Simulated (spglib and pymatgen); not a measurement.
**Cs₂LiPrF₆: a form to analyse**

An unreduced description of a crystal follows.

```cif
data_Cs2F6LiPr
_chemical_formula_sum 'Cs2 F6 Li1 Pr1'
_space_group_name_H-M_alt 'P 1'
_space_group_IT_number 1
_cell_length_a 6.44302
_cell_length_b 6.44302
_cell_length_c 11.15963
_cell_angle_alpha 73.221
_cell_angle_beta 30.000
_cell_angle_gamma 60.000
loop_
_space_group_symop_operation_xyz
  'x, y, z'
loop_
_atom_site_label
_atom_site_type_symbol
_atom_site_fract_x
_atom_site_fract_y
_atom_site_fract_z
_atom_site_occupancy
Cs1 Cs 0.26654 0.72266 0.83024 1
Cs2 Cs 0.76654 0.22266 0.33024 1
F1 F 0.77124 0.21796 0.82554 1
F2 F 0.77124 0.72736 0.82554 1
F3 F 0.26184 0.21796 0.33494 1
F4 F 0.75244 0.72736 0.33494 1
F5 F 0.28064 0.21796 0.82554 1
F6 F 0.26184 0.72736 0.33494 1
Li1 Li 0.01654 0.97266 0.58024 1
Pr1 Pr 0.51654 0.47266 0.08024 1
```

**Question.** What is the symmetry of this crystal? Give space group, standard cell and sites.

**Answer.** Cubic, point group m-3m, Pearson symbol cF40; the primitive cell holds 10 atoms. Sites, in one of the equivalent choices of origin:

Space group Fm-3m (No. 225); a = 9.112 Å, b = 9.112 Å, c = 9.112 Å, α = 90.00°, β = 90.00°, γ = 90.00°

```csv
atom,site,symmetry,x,y,z
Cs,8c,-43m,0.2500,0.2500,0.2500
Li,4b,m-3m,0.5000,0.5000,0.5000
Pr,4a,m-3m,0.0000,0.0000,0.0000
F,24e,4m.m,0.0000,0.0000,0.2547
```

Structure: Materials Project mp-1110972, relaxed with DFT. Analysis: spglib and pymatgen, 0.01 Å.
